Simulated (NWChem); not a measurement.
A series in which one site is exchanged, each optimised at B3LYP/6-31G* with NWChem, gas phase unless a solvent is named. Pople sets run with spherical d functions. This build's default masses of Se (78.918 u) and Br (79.917 u) are each other's, which moves their modes by up to 0.6 %.

A: c1(F)oc(cc1)F (C₄H₂F₂O; site = F)
B: Fc1ccco1 (C₄H₃FO; site = H)
C: c1(F)ccc(Br)o1 (C4H2BrFO; site = Br)
D: Fc1ccc(Cl)o1 (C$_{4}$H$_{2}$ClFO; site = Cl)

Values for A:

```
Property                                                     Value
-----------------------------------------------------------  -----
orbital gap (eV), B3LYP/6-31G*                                6.62
vertical ionisation energy, ΔSCF, PBE/def2-SVP (eV)           8.78
static polarisability, PBE0/def2-SVPD (bohr³)                 47.5
SMD solvation free energy in water, B3LYP/6-31G* (kcal/mol)    2.1
```

Q: How do these values change for the other members?

A: 
```json
[
 {"change from A": "orbital gap (eV), B3LYP/6-31G*", "B": "-0.02", "C": "-0.66", "D": "-0.33"},
 {"change from A": "vertical ionisation energy, ΔSCF, PBE/def2-SVP (eV)", "B": "+0.07", "C": "-0.35", "D": "-0.23"},
 {"change from A": "static polarisability, PBE0/def2-SVPD (bohr³)", "B": "-0.3", "C": "+22.3", "D": "+14.5"},
 {"change from A": "SMD solvation free energy in water, B3LYP/6-31G* (kcal/mol)", "B": "-1.2", "C": "-1.6", "D": "-0.9"}
]
```
